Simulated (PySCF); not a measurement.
Gas-phase reaction: 2 BCl + 2 H2O2 + B2O3 → BCl2OH + 3 HBO2

Computed with PySCF (xtb for GFN2) and rigid-rotor harmonic-oscillator thermochemistry at 1 bar. † marks an energy on the PBE0/def2-TZVP geometry and frequencies; other levels use their own. All species are closed-shell singlets. B3LYP is the form with VWN-RPA correlation. BCl2OH: computed as isolated molecules; such fragments, hydroxides, amides, oligomers or adducts are transient or little studied in the gas. Warning, point group unlike the PBE0 one: B2O3, H2O2 (GFN2-xTB).

PBE0/def2-QZVP† gives ΔH°(298 K) = -1541 kJ.

### Question
What do GFN2-xTB, ωB97M-V/def2-TZVP†, B3LYP/def2-TZVP† give?

### Answer
GFN2-xTB: -1371 kJ; ωB97M-V/def2-TZVP†: -1518 kJ; B3LYP/def2-TZVP†: -1518 kJ. For scale, ΔH°(298 K) is -1541 kJ at this level, -1518 kJ at ωB97M-V/def2-TZVP†, and runs from -1631 to -1371 kJ over the 20 levels computed.
